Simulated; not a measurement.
# Stack of Al2SSe under H-SiSi-F chair, unshifted in a perpendicular field, part 4 of 4

What dipole does a perpendicular field induce in the stack of Al2SSe under H-SiSi-F chair, unshifted, and does the gap follow? A positive field points along +c.

Plane-wave DFT, r2SCAN-D4, built-in PAW (the session's first sound run).

So far. Step 20 (Same geometry, cutoff 420 eV, functional HSE06 (run 2)): The dipole is 0.0806 e·Å. Step 22 (Response at this level): The induced dipole is that of a conductor 9.83 Å thick.

### Step 23. The same run with other settings: scf.algorithm = "direct_min"

This step: plane-wave DFT, r2SCAN-D4, built-in PAW.

A run with a changed input: it repeats the earlier run at 0.1 V/Å with scf.algorithm to direct_min.

File input.yaml:

```yaml
crystal:
  lattice:
    - [3.7574202599, 0.0, 0.0]
    - [-1.87871013, 3.2540213978, 0.0]
    - [0.0, 0.0, 29.1185586465]
  atoms:
    - { symbol: Se, position: [0.3333333333, 0.6666666667, 0.3090812327] }
    - { symbol: Al, position: [0.0, 0.0, 0.3481008465] }
    - { symbol: Al, position: [0.0, 0.0, 0.4365484903] }
    - { symbol: S, position: [0.3333333333, 0.6666666667, 0.4690783229] }
    - { symbol: F, position: [0.6666666667, 0.3333333333, 0.5583342442] }
    - { symbol: Si, position: [0.6666666667, 0.3333333333, 0.6133764977] }
    - { symbol: Si, position: [0.3333333333, 0.6666666667, 0.6396837844] }
    - { symbol: H, position: [0.3333333333, 0.6666666667, 0.6909187673] }
kpoints:
  mp_grid: { grid: [18, 18, 1] }
  band_path:
    path: [[0, 0, 0], [0.5, 0, 0], [0.33333333, 0.33333333, 0], [0, 0, 0]]
    npoints: 16
hamiltonian:
  xc: r2scan
  dispersion: d4
scf:
  occupations: { method: fermi_dirac, width: 0.05 }
  convergence: { dr2_threshold: 1.0e-10 }
  algorithm: direct_min
efield:
  axis: 3
  dipole_correction: true
  ramp_position: 0.9317
  ramp_width: 0.1061
  amplitude: 0.1
output:
  write_potential: true
  write_density: true
  volumetric_format: npy
```

Started as:

```console
dft run input.yaml --threads 4 --pin off --max-ram 6144MiB --backend cpu --events-out ev --progress --plain --runs-dir out
```

Numbers of over 12 decimals in the logs are rounded to 6 here.

What it wrote:

```text
[...]
Crystal: 8 atoms, lattice volume = 356.025 Å³
Basis set: ecut = 500 eV, 8999 PW (Γ), exchange–correlation on 120×120×864 points (64 copies of the dense FFT grid, shifted against one another)
Bands: 30, of which v1, the nominal top of the filled ones, is band 22 counted from 1 (21 counted from 0)
Symmetry: 6 space group operations
[...]
k-points: 37 of 324 (time reversal used)
[...]
SCF iter   1: F=—  HF=-9573.298588 eV  |F-HF|=—  |Δ(HF+E_count)|=         —  Δρ=3.83e-3  dr2=2.25e-1  dr2_τ=1.05e-1  ethr=1.77e-3  p=0.037 e·Å  D=1.87e-2 V/Å  ΔV_dip=-0.55 eV  dr2_dipole=1.04e-1  V_vac-E_F(+/−)=5.09/3.09 eV  ⟨swp⟩=13.7  Hψ=6238  notcnv=1
[...]
SCF iter   9: F=-9573.304732 eV  HF=-9573.304732 eV  |F-HF|=1.46e-11  |Δ(HF+E_count)|=  9.09e-11  Δρ=3.20e-8  dr2=2.74e-12  dr2_τ=1.22e-13  ethr=1.00e-12  p=0.203 e·Å  D=1.03e-1 V/Å  ΔV_dip=-3.01 eV  dr2_dipole=5.78e-14  V_vac-E_F(+/−)=4.09/4.56 eV  ⟨swp⟩=4.8  Hψ=2171  notcnv=1
the search or the solves at the SCF's close may have found levels that the self-consistency loop had missed (the run counts none). By its estimate they hold under 1e-12 electrons; where the run keeps them, the occupations were computed again with them
SCF 1 converged in 9 iterations: F = -9573.304732 eV  dr2 = 2.74e-12
[...]
SCF converged after 9 iterations
[...]
Free energy (F): -9573.304732 eV
[...]
Internal energy: -9573.304732 eV  (E = F + TS)
E sigma→0 (E₀):  -9573.304732 eV
Entropy (-TS):   -0.000000 eV (-0.000 meV/atom)
Fermi energy:    -0.184929 eV
Dipole field:    D = 0.103285 V/Å  (p = 0.203215 e·Å, saw-weighted, corrected)
Work function:   not extracted (applied field tilts the vacuum); planar V_es + V_field profile in the machine report
[...]
--- Band table (eV; the first three rows and the last of 37) ---
  k-point 0: bands = [... 18 lower, -1.9624, -1.3831, -1.3831, -1.1230, 0.4136, 2.0973, 2.7497, 2.7497, ... 4 higher]
  k-point 1: bands = [... 18 lower, -2.0077, -1.7030, -1.4637, -1.0776, 0.5707, 2.2746, 2.7080, 2.9070, ... 4 higher]
  k-point 2: bands = [... 18 lower, -2.3945, -2.1325, -1.6713, -1.0085, 0.8205, 2.5587, 2.6900, 3.3421, ... 4 higher]
  k-point 36: bands = [... 18 lower, -4.6950, -3.4187, -2.7054, -1.9485, 1.4473, 2.4153, 3.3898, 3.8600, ... 4 higher]
```

Wall time 86 s (4 threads of Intel Xeon Platinum 8259CL at 2.50GHz (Skylake/Cascade Lake), shared host); peak memory 1.8 GiB; 5.6 min of CPU time.

Numbers from this step:

| Property | Result |
| --- | --- |
| dipole along the normal | 0.2032 e·Å |
| gap along the path | 1.378 eV |
| smallest direct gap along the path | 1.537 eV |
| gap, the smaller of path and mesh | 1.378 eV |

Electronic bands along the path, in eV, zero at the Fermi level of the run, which the smearing sets inside the gap:

```csv
point,band 19,band 20,band 21,band 22,band 23,band 24,band 25,band 26
Γ,-1.78,-1.20,-1.20,-0.94,0.60,2.28,2.93,2.93
halfway,-3.25,-2.42,-2.16,-0.86,1.18,2.34,2.58,3.27
M,-2.92,-2.75,-2.72,-1.77,0.92,1.39,2.01,2.62
halfway,-3.87,-3.44,-2.62,-1.72,1.81,2.15,2.88,3.77
K,-4.51,-3.23,-2.52,-1.76,1.63,2.60,3.57,4.04
halfway,-3.14,-3.01,-2.97,-0.90,1.82,2.80,3.28,3.96
Γ,-1.78,-1.20,-1.20,-0.94,0.60,2.28,2.93,2.93
```

```csv
quantity,this run,earlier run,difference
dipole along the normal (e·Å),0.2032,0.2032,5.2e-7
gap along the path (eV),1.378,1.378,4.0e-6
smallest direct gap along the path (eV),1.537,1.537,5.0e-6
```

Nothing in the table moves by 0.01 in its unit (for the dipole 0.5 % and 5e-5 e·Å). The run took 9 SCF cycles against 14.

The path shows an indirect gap of 1.38 eV (valence top between K and Γ, conduction bottom at Γ). The least direct gap is 1.54 eV.

### Step 24. Varying the input

Another changed input: it repeats the earlier run at 0.1 V/Å with scf.occupations.method from fermi_dirac to methfessel_paxton and scf.occupations.width from 0.05 to 0.1.

input.yaml, as its differences from that of step 23:

```diff
@@ -23,5 +23,4 @@
 scf:
-  occupations: { method: fermi_dirac, width: 0.05 }
+  occupations: { method: methfessel_paxton, width: 0.1 }
   convergence: { dr2_threshold: 1.0e-10 }
-  algorithm: direct_min
 efield:
```

What it wrote:

```text
[...]
Crystal: 8 atoms, lattice volume = 356.025 Å³
Basis set: ecut = 500 eV, 8999 PW (Γ), exchange–correlation on 120×120×864 points (64 copies of the dense FFT grid, shifted against one another)
Bands: 30, of which v1, the nominal top of the filled ones, is band 22 counted from 1 (21 counted from 0)
Symmetry: 6 space group operations
[...]
k-points: 37 of 324 (time reversal used)
[...]
SCF iter   1: F=—  HF=-9573.298471 eV  |F-HF|=—  |Δ(HF+E_count)|=         —  Δρ=3.84e-3  dr2=2.23e-1  dr2_τ=1.05e-1  ethr=1.77e-3  p=0.037 e·Å  D=1.87e-2 V/Å  ΔV_dip=-0.55 eV  dr2_dipole=1.03e-1  V_vac-E_F(+/−)=5.07/3.08 eV  ⟨swp⟩=10.7  Hψ=6930  notcnv=0
[...]
SCF iter  14: F=-9573.304732 eV  HF=-9573.304732 eV  |F-HF|=9.09e-11  |Δ(HF+E_count)|=  2.84e-10  S|Δr|=    0.00e0  Δρ=4.57e-8  dr2=9.79e-12  dr2_τ=3.77e-13  ethr=1.00e-12  p=0.203 e·Å  D=1.03e-1 V/Å  ΔV_dip=-3.01 eV  dr2_dipole=1.08e-12  V_vac-E_F(+/−)=4.17/4.64 eV  ⟨swp⟩=13.1  Hψ=4795  notcnv=0
SCF 1 converged in 14 iterations: F = -9573.304732 eV  dr2 = 9.79e-12
[...]
SCF converged after 14 iterations
[...]
Free energy (F): -9573.304732 eV
[...]
Internal energy: -9573.304732 eV  (E = F + TS)
E sigma→0 (E₀):  -9573.304732 eV
Fermi energy:    -0.266299 eV
Step filling:    the computed levels leave a gap of 1.3789 eV = 13.8 smearing widths at the electron count; against every level under it full and every level over it empty, smearing changes F+E_penalty+E_count by +1.40e-21 meV and its σ→0 estimate by -3.26e-20 meV
Dipole field:    D = 0.103285 V/Å  (p = 0.203215 e·Å, saw-weighted, corrected)
Work function:   not extracted (applied field tilts the vacuum); planar V_es + V_field profile in the machine report
[...]
--- Band table (eV; the first three rows and the last of 37) ---
  k-point 0: bands = [... 18 lower, -1.9624, -1.3831, -1.3831, -1.1230, 0.4136, 2.0973, 2.7497, 2.7497, ... 4 higher]
  k-point 1: bands = [... 18 lower, -2.0077, -1.7030, -1.4637, -1.0776, 0.5707, 2.2746, 2.7080, 2.9070, ... 4 higher]
  k-point 2: bands = [... 18 lower, -2.3945, -2.1325, -1.6713, -1.0085, 0.8205, 2.5587, 2.6900, 3.3421, ... 4 higher]
  k-point 36: bands = [... 18 lower, -4.6950, -3.4187, -2.7054, -1.9485, 1.4473, 2.4153, 3.3898, 3.8600, ... 4 higher]
```

It took 38 s on 4 threads; peak memory 1.7 GiB; 2.5 min of CPU time.

Numbers from this step:

```
gap on the k-mesh : 1.379 eV
```

Electronic bands along the path, in eV, zero at the Fermi level of the run, which the smearing sets inside the gap:

```csv
point,band 19,band 20,band 21,band 22,band 23,band 24,band 25,band 26
Γ,-1.70,-1.12,-1.12,-0.86,0.68,2.36,3.02,3.02
halfway,-3.17,-2.34,-2.07,-0.78,1.26,2.42,2.66,3.35
M,-2.84,-2.67,-2.64,-1.69,1.01,1.47,2.09,2.70
halfway,-3.79,-3.36,-2.54,-1.64,1.90,2.23,2.96,3.85
K,-4.43,-3.15,-2.44,-1.68,1.71,2.68,3.66,4.13
halfway,-3.05,-2.92,-2.89,-0.82,1.90,2.89,3.37,4.05
Γ,-1.70,-1.12,-1.12,-0.86,0.68,2.36,3.02,3.02
```

```csv
quantity,this run,earlier run,difference
dipole along the normal (e·Å),0.2032,0.2032,1.2e-6
gap along the path (eV),1.378,1.378,3.0e-6
smallest direct gap along the path (eV),1.537,1.537,4.0e-6
```

Nothing in the table moves by 0.01 in its unit (for the dipole 0.5 % and 5e-5 e·Å).

### Step 25. What came out

| Item | Value |
| --- | --- |
| gap without field | 1.18 eV |
| ionisation energy, upper face | 4.03 eV |
| electron affinity, upper face | 2.85 eV |
| step between the vacuum levels | -2.01 eV |
| equivalent conductor thickness, atoms held | 10.00 Å |
| equivalent conductor thickness, LDA | 10.4 Å |
| equivalent conductor thickness, PBE | 10.3 Å |
| equivalent conductor thickness, r2SCAN | 10.0 Å |
| equivalent conductor thickness, HSE06 | 9.83 Å |

In words: The induced dipole equals that of a perfect conductor 10.00 Å thick, while the outer atoms lie 11.12 Å apart; an out-of-plane ε follows only once a thickness t is chosen, by 1 − 1/ε = 10.00 Å / t. The two faces differ: the vacuum level above lies 2.01 eV lower than the one below. The gap goes from 1.18 eV to 1.79 eV at 0.35 V/Å. Across the functionals the thickness runs from 9.83 to 10.42 Å; those runs use a coarser k-mesh, so they are to be compared with each other. With the field reversed the gap is 0.82 eV at -0.2 V/Å. Semilocal functionals give gaps that are too small, and excitons are not included. Spin-orbit coupling is left out.

[Logs are printed without paths, hosts, clocks, repeated set-up lines and the standing remarks that a program may print on its own settings, such as how far it seeks lower states.]

[Hosts, paths, dates, database ids (printed as entryN), source tags and the programs' standing remarks are cut or masked in the printed files.]

[Maps of the electrostatic potential energy from the program leave out the sawtooth potential of an applied field or a dipole correction, so their vacuum need not be flat; planar profiles and work functions include it.]
